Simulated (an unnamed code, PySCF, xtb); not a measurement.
Gas-phase reaction in SMILES: CCCCC[OH2+] -> CCC[C@H](C)[OH2+]
Geometries: B3LYP-D3(BJ)/def2-TZVP minima from the unnamed code, one conformer each, not searched for the lowest.

Quantity: isomerisation energy (enthalpy at 298 K, with B3LYP-D3(BJ) rigid-rotor harmonic-oscillator terms from PySCF), in kcal/mol. Valence correlation only, unless marked. No spin-orbit coupling. No relativistic terms. CBS(X,Y): correlation extrapolated as X^-3; Hartree-Fock from the larger set. [CCSD(T)-MP2]/basis is that difference in the basis named.

```csv
level,program,isomerisation energy (kcal/mol)
GFN1-xTB,xtb,-6.9
HF/6-31G*,unnamed code,-6.6
HF/cc-pVQZ,unnamed code,-6.4
PBE-D4/def2-TZVPD,unnamed code + dftd4,-8.1
BLYP/def2-TZVPD,unnamed code,-7.3
B3LYP-D3(BJ)/def2-TZVPD,unnamed code + dftd3,-8.0
PBE0-D3(BJ)/def2-TZVP,unnamed code + dftd3,-7.8
```

Estimate the value at RI-MP2/CBS(cc-pVTZ,cc-pVQZ)+[CCSD(T)-MP2]/cc-pVTZ as computed with the unnamed code.

-7.4 kcal/mol
